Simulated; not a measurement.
# Transmission past a defect: armchair graphene nanoribbon (N = 4, H edges), Pt in place of one edge or surface C

Wanted: the relaxed defect and the transmission past it, beside the channels of the perfect wire.

Main program and level: unnamed code; DFT PBE, plane waves, PAW; relaxation of a wire's period, in the first sound run; inputs show where later runs differ.

### Step 1. Set-up

The cell holds 12 atoms: 8 C and 4 H. Cell: a = 12.543 Å, b = 7.000 Å, c = 4.260 Å, α = 90.0°, β = 90.0°, γ = 90.0°. Vacuum lies along a and b. The structure's axis is c.

### Step 2. Relaxing the period

Band widths follow the bond lengths, so the wire is relaxed first. The atoms and the third cell vector are free; the box across stays fixed as vacuum. A Fermi-Dirac smearing is set since the result may be a metal. The pressure printed is a third of the stress's trace over the whole box, vacuum included; only the stress along the axis is relaxed.

Contents of input.yaml:

```yaml
crystal:
  lattice:
    - [12.543, 0.0, 0.0]
    - [0.0, 7.0, 0.0]
    - [0.0, 0.0, 4.26]
  atoms:
    - { symbol: C, position: [0.352917738, 0.5, 0.0] }
    - { symbol: C, position: [0.549004172, 0.5, 0.0] }
    - { symbol: C, position: [0.352917738, 0.5, 0.333333333] }
    - { symbol: C, position: [0.549004172, 0.5, 0.333333333] }
    - { symbol: H, position: [0.720925025, 0.5, 0.374413146] }
    - { symbol: H, position: [0.279040102, 0.5, 0.458920188] }
    - { symbol: C, position: [0.450960955, 0.5, 0.5] }
    - { symbol: C, position: [0.647047389, 0.5, 0.5] }
    - { symbol: C, position: [0.450960955, 0.5, 0.833333333] }
    - { symbol: C, position: [0.647047389, 0.5, 0.833333333] }
    - { symbol: H, position: [0.279040102, 0.5, 0.874413146] }
    - { symbol: H, position: [0.720925025, 0.5, 0.958920188] }
kpoints:
  mp_grid: { grid: [1, 1, 19] }
scf:
  occupations: { method: fermi_dirac, width: 0.05 }
hamiltonian:
  xc: pbe
relax:
  cell: { fix: [a, b, alpha, beta, gamma] }
  max_steps: 60
```

Command:

```sh
$ dft run input.yaml --threads 8 --pin off --max-ram 16384MiB --backend cpu --events-out ev --progress --plain --runs-dir out
```

Numbers of over 12 decimals in the logs are rounded to 6 here.

The log of the run:

```text
Engine: dft, aarch64-unknown-linux-gnu
Pseudopotentials: kind: paw
Pseudopotential: C, paw, valence charge 4, recommended cutoff 420 eV (normal), C.paw
Pseudopotential: H, paw, valence charge 1, recommended cutoff 420 eV (normal), H.paw
Functional definition: PBE
  parameter kappa = 0.804
  parameter beta = 0.066725
  exchange = pbe_x(kappa = kappa, mu = beta*pi^2/3)
  correlation = pbe_c(beta = beta)
Crystal: 12 atoms, lattice volume = 374.032 Å³
Basis set: ecut = 420 eV, 7325 PW (Γ), exchange–correlation on 180×96×60 points (8 copies of the dense FFT grid, shifted against one another)
Bands: 30, of which v1, the nominal top of the filled ones, is band 18 counted from 1 (17 counted from 0)
Symmetry: 8 space group operations
Space group: Pmma (ITA 51), of the structure as read, at distance tolerance 7.2e-5 Å
k-points: 10 of 19
Non-local potential: C, projectors of the file, l = 0: 2, l = 1: 2, l = 2: 1
Non-local potential: H, projectors of the file, l = 0: 2, l = 1: 1
PAW form: soft (Blöchl's): semilocal exchange-correlation on the pseudo side does not see the compensation charge
PAW one-centre angular grid: C, 110 points (default); XC on 64 Gauss nodes
PAW one-centre angular grid: H, 110 points (default); XC on 64 Gauss nodes
Initial density: superposition of atomic densities (neutral atoms: chi_scale 0, normalization atom), corrected by the library's trained network
Initial wavefunctions: pseudopotential atomic-orbital guess
Functional: x = pbe(κ = 0.804, μ = 0.219515), c = pbe(β = 0.066725)
SCF iter   1: F=—  HF=-2070.581422 eV  |F-HF|=—  |Δ(HF+E_count)|=         —  Δρ=2.40e-3  dr2=5.58e-2  ethr=1.77e-3  ⟨swp⟩=6.5  Hψ=1610  notcnv=0  defer=21
preconditioner: auto → Resta (q_TF=auto, 1.847 Å⁻¹)  ε∞=1.7  [insulator: Δε(μ)=2.362 eV  Ē_g=13.655 eV  σ=0.050 eV  W_gap=1.00  n_scr=44 (ndim 8)  ℏωp=11.5 eV  f_vac=0.666  D(μ)=0.00/eV (n_scr^D=0)  ε∞_Penn≈1.7  vacuum switching on, ρ_ref=1.4e-2 e/Å³]
SCF iter   2: F=—  HF=-2070.568323 eV  |F-HF|=—  |Δ(HF+E_count)|=   1.31e-2  Δρ=1.51e-3  dr2=8.40e-3  ethr=1.55e-4  ⟨swp⟩=2.4  Hψ=549  notcnv=0  defer=49
SCF iter   3: F=—  HF=-2070.567869 eV  |F-HF|=—  |Δ(HF+E_count)|=   4.54e-4  Δρ=6.53e-4  dr2=1.66e-3  ethr=2.33e-5  ⟨swp⟩=2.0  Hψ=457  notcnv=0  defer=49
SCF iter   4: F=—  HF=-2070.568460 eV  |F-HF|=—  |Δ(HF+E_count)|=   5.91e-4  Δρ=1.35e-4  dr2=6.39e-5  ethr=4.61e-6  ⟨swp⟩=2.6  Hψ=480  notcnv=0  defer=49
SCF iter   5: F=—  HF=-2070.568611 eV  |F-HF|=—  |Δ(HF+E_count)|=   1.51e-4  Δρ=3.44e-5  dr2=2.64e-6  ethr=1.77e-7  ⟨swp⟩=2.1  Hψ=490  notcnv=0  defer=49
SCF iter   6: F=-2070.568613 eV  HF=-2070.568613 eV  |F-HF|=7.54e-8  |Δ(HF+E_count)|=   1.27e-6  Δρ=4.59e-6  dr2=3.58e-8  ethr=2.78e-10  ⟨swp⟩=3.1  Hψ=1144  notcnv=0
SCF 1 converged in 6 iterations: F = -2070.568613 eV  dr2 = 3.58e-8
  greatest PAW one-centre occupation: 0.674 electrons in one spin orbital (limit 2), on the C atom at site 8 (counted from 0), in its partial waves of l = 0
relax step   1: F+E_penalty+E_count = -2070.56861274 eV  Δ(F+E_penalty+E_count) = +0.000e0 eV  max|allowed force component| = 2.629e0 eV/Å  Δτ_max = 0.0000 Å  P = +0.257 GPa  Ω = 374.032 Å³  fix = [a, b, alpha, beta, gamma]  reactions: a +0.246, b +0.092 GPa  (6 SCF iters, dr2 threshold 1.00e-7 eV, accepted)
Crystal: 12 atoms, lattice volume = 379.062 Å³
Basis set: ecut = 420 eV, 7441 PW (Γ), exchange–correlation on 180×96×60 points (8 copies of the dense FFT grid, shifted against one another)
Initial density: handed on by an earlier stage of this run
Initial wavefunctions: those handed on with the density
iter 1 solved again at ethr=2.60e-4 eV; its pass at ethr=3.10e-3 eV (dr2=9.36e-2 eV) is discarded
SCF iter   1: F=—  HF=-2070.808533 eV  |F-HF|=—  |Δ(HF+E_count)|=         —  Δρ=6.19e-3  dr2=9.82e-2  ethr=2.60e-4  ⟨swp⟩=3.9  Hψ=1394  notcnv=0
preconditioner: auto → Resta (q_TF=auto, 1.843 Å⁻¹)  ε∞=1.7  [insulator: Δε(μ)=2.503 eV  Ē_g=13.471 eV  σ=0.050 eV  W_gap=1.00  n_scr=44 (ndim 8)  ℏωp=11.4 eV  f_vac=0.675  D(μ)=0.00/eV (n_scr^D=0)  ε∞_Penn≈1.7  vacuum switching on, ρ_ref=1.3e-2 e/Å³]
SCF iter   2: F=—  HF=-2070.785928 eV  |F-HF|=—  |Δ(HF+E_count)|=   2.26e-2  Δρ=2.61e-3  dr2=1.21e-2  ethr=2.60e-4  ⟨swp⟩=2.6  Hψ=558  notcnv=0
SCF iter   3: F=—  HF=-2070.785381 eV  |F-HF|=—  |Δ(HF+E_count)|=   5.46e-4  Δρ=1.03e-3  dr2=2.02e-3  ethr=3.36e-5  ⟨swp⟩=2.1  Hψ=439  notcnv=0
SCF iter   4: F=—  HF=-2070.785492 eV  |F-HF|=—  |Δ(HF+E_count)|=   1.10e-4  Δρ=2.41e-4  dr2=1.07e-4  ethr=5.60e-6  ⟨swp⟩=2.1  Hψ=410  notcnv=0
SCF iter   5: F=—  HF=-2070.785635 eV  |F-HF|=—  |Δ(HF+E_count)|=   1.43e-4  Δρ=3.37e-5  dr2=3.77e-6  ethr=2.97e-7  ⟨swp⟩=2.2  Hψ=447  notcnv=0
SCF iter   6: F=-2070.785637 eV  HF=-2070.785637 eV  |F-HF|=1.21e-7  |Δ(HF+E_count)|=   1.67e-6  Δρ=7.81e-6  dr2=1.64e-7  ethr=3.33e-9  ⟨swp⟩=5.0  Hψ=975  notcnv=0
SCF 2 converged in 6 iterations: F = -2070.785637 eV  dr2 = 1.64e-7
  greatest PAW one-centre occupation: 0.675 electrons in one spin orbital (limit 2), on the C atom at site 9 (counted from 0), in its partial waves of l = 0
relax step   2: F+E_penalty+E_count = -2070.78563668 eV  Δ(F+E_penalty+E_count) = -2.170e-1 eV  max|allowed force component| = 8.073e-1 eV/Å  Δτ_max = 0.0565 Å  P = +0.050 GPa  Ω = 379.062 Å³  energy of the carried Pulay correction = -4.040e-3 eV  fix = [a, b, alpha, beta, gamma]  reactions: a +0.319, b +0.079 GPa  (6 SCF iters, dr2 threshold 1.20e-6 eV, accepted)
Crystal: 12 atoms, lattice volume = 379.464 Å³
iter 1 solved again at ethr=2.41e-5 eV; its pass at ethr=3.10e-3 eV (dr2=8.66e-3 eV) is discarded
SCF iter   1: F=—  HF=-2070.803842 eV  |F-HF|=—  |Δ(HF+E_count)|=         —  Δρ=1.88e-3  dr2=9.64e-3  ethr=2.41e-5  ⟨swp⟩=2.3  Hψ=1287  notcnv=0
preconditioner: auto → Resta (q_TF=auto, 1.843 Å⁻¹)  ε∞=1.7  [insulator: Δε(μ)=2.478 eV  Ē_g=13.480 eV  σ=0.050 eV  W_gap=1.00  n_scr=44 (ndim 8)  ℏωp=11.4 eV  f_vac=0.672  D(μ)=0.00/eV (n_scr^D=0)  ε∞_Penn≈1.7  vacuum switching on, ρ_ref=1.3e-2 e/Å³]
SCF iter   2: F=—  HF=-2070.801032 eV  |F-HF|=—  |Δ(HF+E_count)|=   2.81e-3  Δρ=7.62e-4  dr2=1.08e-3  ethr=2.41e-5  ⟨swp⟩=2.0  Hψ=435  notcnv=0
SCF iter   3: F=—  HF=-2070.800996 eV  |F-HF|=—  |Δ(HF+E_count)|=   3.57e-5  Δρ=2.51e-4  dr2=1.71e-4  ethr=3.00e-6  ⟨swp⟩=2.2  Hψ=467  notcnv=0
SCF iter   4: F=—  HF=-2070.800978 eV  |F-HF|=—  |Δ(HF+E_count)|=   1.78e-5  Δρ=7.04e-5  dr2=9.81e-6  ethr=4.76e-7  ⟨swp⟩=2.2  Hψ=466  notcnv=0
SCF iter   5: F=-2070.800981 eV  HF=-2070.800981 eV  |F-HF|=1.10e-7  |Δ(HF+E_count)|=   2.10e-6  Δρ=1.34e-5  dr2=4.25e-7  ethr=3.33e-9  ⟨swp⟩=5.0  Hψ=994  notcnv=0
SCF 3 converged in 5 iterations: F = -2070.800981 eV  dr2 = 4.25e-7
  greatest PAW one-centre occupation: 0.677 electrons in one spin orbital (limit 2), on the C atom at site 9 (counted from 0), in its partial waves of l = 0
relax step   3: F+E_penalty+E_count = -2070.80098068 eV  Δ(F+E_penalty+E_count) = -1.534e-2 eV  max|allowed force component| = 6.886e-2 eV/Å  Δτ_max = 0.0135 Å  P = +0.068 GPa  Ω = 379.464 Å³  energy of the carried Pulay correction = -4.361e-3 eV  fix = [a, b, alpha, beta, gamma]  reactions: a -0.044, b +0.077 GPa  (5 SCF iters, dr2 threshold 1.20e-6 eV, accepted)
[...]
relax step   4: F+E_penalty+E_count = -2070.80118759 eV  Δ(F+E_penalty+E_count) = -2.069e-4 eV  max|allowed force component| = 1.480e-2 eV/Å  Δτ_max = 0.0023 Å  P = +0.020 GPa  Ω = 379.644 Å³  energy of the carried Pulay correction = -4.505e-3 eV  fix = [a, b, alpha, beta, gamma]  reactions: a -0.017, b +0.077 GPa  (4 SCF iters, dr2 threshold 2.96e-7 eV, accepted)
[...]
relax step   5: F+E_penalty+E_count = -2070.80121073 eV  Δ(F+E_penalty+E_count) = -2.314e-5 eV  max|allowed force component| = 7.753e-3 eV/Å  Δτ_max = 0.0007 Å  P = +0.022 GPa  Ω = 379.645 Å³  energy of the carried Pulay correction = -4.505e-3 eV  fix = [a, b, alpha, beta, gamma]  reactions: a -0.007, b +0.077 GPa  (4 SCF iters, dr2 threshold 1.37e-8 eV, accepted)
Initial wavefunctions: pseudopotential atomic-orbital guess (no wavefunctions were taken with the density)
iter 1 solved again at ethr=3.72e-7 eV; its pass at ethr=3.10e-3 eV (dr2=1.34e-4 eV) is discarded
SCF iter   1: F=—  HF=-2070.804497 eV  |F-HF|=—  |Δ(HF+E_count)|=         —  Δρ=7.74e-5  dr2=1.67e-6  ethr=3.72e-7  ⟨swp⟩=3.8  Hψ=2571  notcnv=0
preconditioner: auto → Resta (q_TF=auto, 1.842 Å⁻¹)  ε∞=1.7  [insulator: Δε(μ)=2.460 eV  Ē_g=13.480 eV  σ=0.050 eV  W_gap=1.00  n_scr=44 (ndim 8)  ℏωp=11.4 eV  f_vac=0.672  D(μ)=0.00/eV (n_scr^D=0)  ε∞_Penn≈1.7  vacuum switching on, ρ_ref=1.3e-2 e/Å³]
SCF iter   2: F=—  HF=-2070.805454 eV  |F-HF|=—  |Δ(HF+E_count)|=   9.58e-4  Δρ=3.91e-5  dr2=3.88e-7  ethr=4.64e-9  ⟨swp⟩=2.0  Hψ=547  notcnv=0
SCF iter   3: F=—  HF=-2070.805873 eV  |F-HF|=—  |Δ(HF+E_count)|=   4.18e-4  Δρ=4.02e-6  dr2=1.63e-8  ethr=1.08e-9  ⟨swp⟩=2.0  Hψ=565  notcnv=0
SCF iter   4: F=—  HF=-2070.805882 eV  |F-HF|=—  |Δ(HF+E_count)|=   8.93e-6  Δρ=5.64e-7  dr2=8.86e-10  ethr=4.52e-11  ⟨swp⟩=2.2  Hψ=474  notcnv=0
SCF iter   5: F=—  HF=-2070.805882 eV  |F-HF|=—  |Δ(HF+E_count)|=   2.03e-9  Δρ=2.69e-7  dr2=4.57e-10  ethr=1.00e-12  ⟨swp⟩=5.6  Hψ=1050  notcnv=0
SCF iter   6: F=-2070.805882 eV  HF=-2070.805882 eV  |F-HF|=3.97e-9  |Δ(HF+E_count)|=   1.04e-9  Δρ=5.80e-8  dr2=1.22e-11  ethr=1.00e-12  ⟨swp⟩=3.2  Hψ=1126  notcnv=0
SCF 6 converged in 6 iterations: F = -2070.805882 eV  dr2 = 1.22e-11
relax step   6: F+E_penalty+E_count = -2070.80588154 eV  Δ(F+E_penalty+E_count) = -4.671e-3 eV  max|allowed force component| = 7.174e-3 eV/Å  Δτ_max = 0.0000 Å  P = +0.036 GPa  Ω = 379.645 Å³  fix = [a, b, alpha, beta, gamma]  reactions: a -0.003, b +0.096 GPa  stress off target by 1.49e-2 GPa on what of the cell is left free  SCF on the basis re-selected at this cell (its energy is not comparable with the rows above)  (6 SCF iters)
basis re-selected at this cell: Δ(F+E_penalty+E_count) = -4.671e-3 eV, ΔP = +0.014 GPa vs the last step (what re-selecting the basis moved, of the pressure what is left beyond the Pulay correction that the steps carried, after the strain that the cell walked since its last selection, with what the two solves' SCF thresholds leave and, on support functions, any second-order correction that the steps lacked; it is no m [...]
SCF converged after 6 iterations
Free energy (F): -2070.805882 eV
Harris-Foulkes:  -2070.805882 eV  (|F-HF|=3.97e-9)
Internal energy: -2070.805882 eV  (E = F + TS)
E sigma→0 (E₀):  -2070.805882 eV
Fermi energy:    -1.617628 eV
--- Per-component energies (eV) ---
  E_band       = -369.908384
  E_kinetic    = 778.857775
  E_local      = -5957.738418  (includes V_loc(G=0)·N_el)
  E_nonlocal   = 225.558442
  E_hartree    = 2580.079343
  E_xc         = -418.525073
  E_vxc        = -519.629211  (∫ρ·V_xc dr)
  E_paw        = -796.931120  (= ΣΔE_a)
  E_vpaw       = -57.110392  (= ΣTr[D̂ρ^β])
  E_aug_tail   = -0.005454  (compensation charges beyond the density's cutoff)
  E_ewald      = 1517.898623
  E_smearing   = -0.000000  (= −TS)
  E_closure    = 0.000000  (closes the sum)
  Σ components = -2070.805882   (vs F -2070.805882, Δ=0.00e0)
--- Forces (eV/Å), atoms counted from 1 ---
  atom   1  C     -0.00195172    -0.00000000     0.00717434
  atom   2  C     -0.00100623    -0.00000000    -0.00404905
  atom   3  C     -0.00195172    -0.00000000    -0.00717434
  atom   4  C     -0.00100623     0.00000000     0.00404905
  atom   5  H     -0.00128332     0.00000000    -0.00197854
  atom   6  H      0.00128332     0.00000000     0.00197854
  atom   7  C      0.00100623     0.00000000    -0.00404905
  atom   8  C      0.00195172    -0.00000000     0.00717434
  atom   9  C      0.00100623    -0.00000000     0.00404905
  atom  10  C      0.00195172    -0.00000000    -0.00717434
  atom  11  H      0.00128332     0.00000000    -0.00197854
  atom  12  H     -0.00128332     0.00000000     0.00197854
  max |Σ_I F_I| component: 8.67e-19 eV/Å
--- Stress (GPa, compression-positive) ---
       -0.003172       0.000000       0.000000
        0.000000       0.095843       0.000000
        0.000000       0.000000       0.014860
  P = ⅓ Tr σ = 0.0358 GPa (0.358 kbar)
--- Relaxed structure (5 steps of the walk, 5 accepted, 1 SCFs on fresh bases) ---
  F+E_penalty+E_count = -2070.80588154 eV   max|allowed force component| = 7.174e-3 eV/Å   (the final SCF, on the basis selected at the relaxed cell)
  cell:  # Å, volume = 379.6446 Å³
    - [12.543, 0.0, 0.0]
    - [0.0, 7.0, 0.0]
    - [0.0, 0.0, 4.323921]
  atoms:
    - { symbol: C, position: [0.354758, 0.5, 0.00825747] }
    - { symbol: C, position: [0.548979, 0.5, -0.000674905] }
    - { symbol: C, position: [0.354758, 0.5, 0.325076] }
    - { symbol: C, position: [0.548979, 0.5, 0.334008] }
    - { symbol: H, position: [0.721727, 0.5, 0.389701] }
    - { symbol: H, position: [0.278238, 0.5, 0.443633] }
    - { symbol: C, position: [0.450986, 0.5, 0.499325] }
    - { symbol: C, position: [0.645207, 0.5, 0.508257] }
    - { symbol: C, position: [0.450986, 0.5, 0.834008] }
    - { symbol: C, position: [0.645207, 0.5, 0.825076] }
    - { symbol: H, position: [0.278238, 0.5, 0.889701] }
    - { symbol: H, position: [0.721727, 0.5, 0.943633] }
```

Wall time 5.9 s (8 threads of Arm Neoverse V1, shared host); peak memory 0.92 GiB.

The steps of the relaxation:

```
step  energy less that of the first step (eV)  largest force component (eV/Å)  pressure (GPa)  volume (Å³)
   1                                   0.0000                          2.6294            0.26       374.03
   2                                  -0.2170                          0.8073            0.05       379.06
   3                                  -0.2324                          0.0689            0.07       379.46
   4                                  -0.2326                          0.0148            0.02       379.64
   5                                  -0.2326                          0.0078            0.02       379.64
  6*                                  -0.2373                          0.0072            0.04       379.64
```

Relaxation steps marked * repeat the geometry before them on a plane-wave basis chosen anew for their cell, so energy and pressure can jump there.

Forces are held to the 8 operations that the run works with; a distortion that breaks them can't arise in this run.

```
cell as run  before  after  change
      c (Å)   4.260  4.324  +1.5 %
```

The atoms that moved most (Å, along periodic axes as changes of fractional coordinates times the final cell, across vacuum about the mean position):

```
atom      dx     dy      dz  length
 H12   0.010  0.000  -0.066   0.067
  H6  -0.010  0.000  -0.066   0.067
  H5   0.010  0.000   0.066   0.067
 H11  -0.010  0.000   0.066   0.067
  C1   0.023  0.000   0.036   0.043
  C8  -0.023  0.000   0.036   0.043
  C3   0.023  0.000  -0.036   0.043
 C10  -0.023  0.000  -0.036   0.043
```

This step gave:

```yaml
cell_length_along_the_wire: 4.324 Å
```

The cell's length comes to 4.324 Å with spin left out.

(Continued in part 2 of 4.)

[Logs are printed without paths, hosts, clocks, repeated set-up lines and the standing remarks that a program may print on its own settings, such as how far it seeks lower states.]

[Hosts, paths, dates, database ids (printed as entryN), source tags and the programs' standing remarks are cut or masked in the printed files.]
